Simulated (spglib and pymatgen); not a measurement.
**ErCoNi: one structure**

An unreduced description of a crystal follows.

```
ErCoNi
1.0
    0.00000     4.99342     0.00000
   -2.48958     2.49671     3.56722
    4.97915     0.00000     0.00000
Co Er Ni
2 2 2
Direct
  0.74086   0.00284   0.54747
  0.24086   0.00284   0.54747
  0.11783   0.74890   0.92050
  0.36389   0.25678   0.17444
  0.74086   0.50284   0.04747
  0.74086   0.50284   0.54747
```

Determine the space group and list the independent atoms.

Orthorhombic, point group mmm, Pearson symbol oI12; the primitive cell holds 6 atoms. Sites, in one of the equivalent choices of origin:

Space group Imma (No. 74); a = 4.9791 Å, b = 4.9934 Å, c = 7.1345 Å, α = 90.00°, β = 90.00°, γ = 90.00°

```csv
atom,site,symmetry,x,y,z
Er,4e,mm2,0.0000,0.7500,0.1270
Co,4b,2/m..,0.0000,0.0000,0.5000
Ni,4c,.2/m.,0.2500,0.2500,0.2500
```

Structure: Materials Project mp-1225599, relaxed with DFT. (spglib and pymatgen; tolerance 0.01 Å.)
